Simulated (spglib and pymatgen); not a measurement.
A powder of AlPt₃ is tetragonal.

Simulated powder pattern, Fe Kα, λ = 1.93735 Å (kinematic, ideal powder, no thermal factors, no anomalous dispersion; the 18 strongest lines at most, above 1 %, up to 2θ = 90°):

| 2θ (°) | I/Imax (%) |
|---|---|
| 28.45 | 8.4 |
| 28.66 | 16 |
| 40.83 | 14 |
| 40.98 | 6.4 |
| 46.08 | 1.4 |
| 50.64 | 100 |
| 55.05 | 1.7 |
| 58.88 | 17 |
| 59.35 | 31 |
| 66.78 | 3.5 |
| 67.10 | 3.1 |
| 67.21 | 3.8 |
| 74.23 | 2.5 |
| 74.54 | 4.9 |
| 88.47 | 24 |
| 88.87 | 11 |

Index the lines and give the lattice centring and cell parameters.

Centring P, a = b = 5.534 Å, c = 3.942 Å, α = β = γ = 90.00°. Lines: 28.45° (001), 28.66° (110), 40.83° (111), 40.98° (200), 46.08° (210), 50.64° (201), 55.05° (211), 58.88° (002), 59.35° (220), 66.78° (112), 67.10° (221), 67.21° (310), 74.23° (202), 74.54° (311), 88.47° (222), 88.87° (400). The structure behind the pattern has space group P4/mbm (No. 127); the lines alone need not fix it.

Structure: Materials Project mp-1079182, relaxed with DFT. Worked out with spglib and pymatgen to 0.01 Å.
